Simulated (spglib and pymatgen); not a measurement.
Y2Cl3 structure problem

```cif
data_Cl12Y8
_chemical_formula_sum 'Y8 Cl12'
_space_group_name_H-M_alt 'C2/m'
_space_group_IT_number 12
_space_group_name_Hall '-C 2y'
_cell_length_a 15.26619
_cell_length_b 3.85288
_cell_length_c 10.18102
_cell_angle_alpha 90.000
_cell_angle_beta 118.477
_cell_angle_gamma 90.000
loop_
_atom_site_label
_atom_site_type_symbol
_atom_site_symmetry_multiplicity
_atom_site_Wyckoff_symbol
_atom_site_fract_x
_atom_site_fract_y
_atom_site_fract_z
_atom_site_occupancy
Y1 Y 4 i 0.13748 0.00000 0.29170 1
Y2 Y 4 i 0.41132 0.00000 0.04945 1
Cl1 Cl 4 i 0.04756 0.00000 0.73659 1
Cl2 Cl 4 i 0.22917 0.00000 0.11784 1
Cl3 Cl 4 i 0.34078 0.00000 0.49200 1
```

**Question.** Which lines does a powder of this crystal give with neutron radiation (λ = 1.5401 Å)?

**Answer.** Simulated powder pattern, neutron, λ = 1.5401 Å (kinematic, ideal powder, no thermal factors, coherent scattering alone; the 30 strongest lines at most, above 1 %, up to 2θ = 90°):

```json
[
 {"2θ (°)": "17.81", "d (Å)": "4.976", "I/Imax (%)": "25", "hkl": "(-2 0 2)"},
 {"2θ (°)": "27.21", "d (Å)": "3.273", "I/Imax (%)": "24", "hkl": "(111)"},
 {"2θ (°)": "29.04", "d (Å)": "3.071", "I/Imax (%)": "37", "hkl": "(-3 1 1)"},
 {"2θ (°)": "29.18", "d (Å)": "3.057", "I/Imax (%)": "28", "hkl": "(-1 1 2)"},
 {"2θ (°)": "32.63", "d (Å)": "2.741", "I/Imax (%)": "32", "hkl": "(401)"},
 {"2θ (°)": "33.34", "d (Å)": "2.685", "I/Imax (%)": "100", "hkl": "(112)"},
 {"2θ (°)": "36.05", "d (Å)": "2.489", "I/Imax (%)": "24", "hkl": "(-1 1 3)"},
 {"2θ (°)": "36.06", "d (Å)": "2.488", "I/Imax (%)": "36", "hkl": "(-4 0 4)"},
 {"2θ (°)": "36.43", "d (Å)": "2.464", "I/Imax (%)": "44", "hkl": "(-6 0 1)"},
 {"2θ (°)": "37.78", "d (Å)": "2.379", "I/Imax (%)": "33", "hkl": "(-5 1 2)"},
 {"2θ (°)": "40.23", "d (Å)": "2.239", "I/Imax (%)": "35", "hkl": "(-5 1 3)"},
 {"2θ (°)": "42.53", "d (Å)": "2.123", "I/Imax (%)": "30", "hkl": "(-3 1 4)"},
 {"2θ (°)": "46.09", "d (Å)": "1.967", "I/Imax (%)": "35", "hkl": "(511)"},
 {"2θ (°)": "47.12", "d (Å)": "1.926", "I/Imax (%)": "50", "hkl": "(020)"},
 {"2θ (°)": "48.56", "d (Å)": "1.873", "I/Imax (%)": "21", "hkl": "(-7 1 3)"},
 {"2θ (°)": "50.97", "d (Å)": "1.790", "I/Imax (%)": "19", "hkl": "(005)"},
 {"2θ (°)": "58.49", "d (Å)": "1.576", "I/Imax (%)": "23", "hkl": "(421)"},
 {"2θ (°)": "58.89", "d (Å)": "1.566", "I/Imax (%)": "15", "hkl": "(711)"},
 {"2θ (°)": "59.49", "d (Å)": "1.552", "I/Imax (%)": "15", "hkl": "(-9 1 3)"},
 {"2θ (°)": "60.74", "d (Å)": "1.523", "I/Imax (%)": "33", "hkl": "(-4 2 4)+(-9 1 4)"},
 {"2θ (°)": "60.99", "d (Å)": "1.518", "I/Imax (%)": "37", "hkl": "(-6 2 1)"},
 {"2θ (°)": "63.88", "d (Å)": "1.456", "I/Imax (%)": "17", "hkl": "(-9 1 5)"},
 {"2θ (°)": "64.09", "d (Å)": "1.451", "I/Imax (%)": "17", "hkl": "(-1 1 6)"},
 {"2θ (°)": "71.93", "d (Å)": "1.311", "I/Imax (%)": "22", "hkl": "(025)"},
 {"2θ (°)": "76.47", "d (Å)": "1.244", "I/Imax (%)": "17", "hkl": "(-2 2 6)+(-1 3 2)"},
 {"2θ (°)": "78.68", "d (Å)": "1.215", "I/Imax (%)": "25", "hkl": "(132)"},
 {"2θ (°)": "79.80", "d (Å)": "1.200", "I/Imax (%)": "31", "hkl": "(-7 1 8)"},
 {"2θ (°)": "81.92", "d (Å)": "1.175", "I/Imax (%)": "19", "hkl": "(623)"},
 {"2θ (°)": "82.92", "d (Å)": "1.163", "I/Imax (%)": "27", "hkl": "(11 1 0)"},
 {"2θ (°)": "84.19", "d (Å)": "1.149", "I/Imax (%)": "15", "hkl": "(-10 2 1)"}
]
```

The structure is the DFT-relaxed one (GGA, GGA+U or r2SCAN) of Materials Project entry mp-27678. (spglib and pymatgen; tolerance 0.01 Å.)
